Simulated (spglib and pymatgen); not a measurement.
Space group P6₃/mmc (No. 194); a = 4.7547 Å, b = 4.7547 Å, c = 7.1880 Å, α = 90.00°, β = 90.00°, γ = 120.00°

| atom | site | symmetry | x | y | z |
|---|---|---|---|---|---|
| Yb | 2a | -3m. | 0.0000 | 0.0000 | 0.0000 |
| Zn | 2c | -6m2 | 0.3333 | 0.6667 | 0.2500 |
| In | 2d | -6m2 | 0.6667 | 0.3333 | 0.2500 |

All Zn atoms are moved by 0.15 Å along [010], the rest is kept.

Problem. What space group results, and how do the sites split?

Solution. Orthorhombic, point group mm2 (order 4, from 24), Pearson symbol oS12. Sites in one of the equivalent settings:

Space group Ama2 (No. 40); a = 7.188 Å, b = 8.235 Å, c = 4.755 Å, α = β = γ = 90.00°

```json
[
 {"atom": "Yb", "site": "4a", "symmetry": "..2", "x": "0.0000", "y": "0.0000", "z": "0.0000"},
 {"atom": "Zn", "site": "4b", "symmetry": "m..", "x": "0.2500", "y": "0.1667", "z": "0.5315"},
 {"atom": "In", "site": "4b", "symmetry": "m..", "x": "0.2500", "y": "0.3333", "z": "0.0000"}
]
```

Structure: Materials Project mp-1077753, relaxed with DFT. Analysis: spglib and pymatgen, 0.01 Å.
